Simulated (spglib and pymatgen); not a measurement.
## YbPd$_{3}$ structure problem

Data:

```yaml
crystal:
  lattice:
    - [4.08367, 0.00000, 0.00000]
    - [0.00000, 4.08367, 0.00000]
    - [0.00000, 0.00000, 4.08367]
  atoms:
    - { symbol: Yb, position: [0.00000, 0.00000, 0.00000] }
    - { symbol: Pd, position: [0.00000, 0.50000, 0.50000] }
    - { symbol: Pd, position: [0.50000, 0.00000, 0.50000] }
    - { symbol: Pd, position: [0.50000, 0.50000, 0.00000] }
```

### Question
What is the symmetry of this crystal? Give space group, standard cell and sites.

### Answer
Cubic, point group m-3m, Pearson symbol cP4, Cu3Au type structure; the primitive cell holds 4 atoms. Sites, in one of the equivalent choices of origin:

Space group Pm-3m (No. 221); a = b = c = 4.0837 Å, α = β = γ = 90.00°

| atom | site | symmetry | x | y | z |
|---|---|---|---|---|---|
| Yb | 1a | m-3m | 0.0000 | 0.0000 | 0.0000 |
| Pd | 3c | 4/mm.m | 0.0000 | 0.5000 | 0.5000 |

Structure: Materials Project mp-2391, relaxed with DFT. (spglib and pymatgen; tolerance 0.01 Å.)
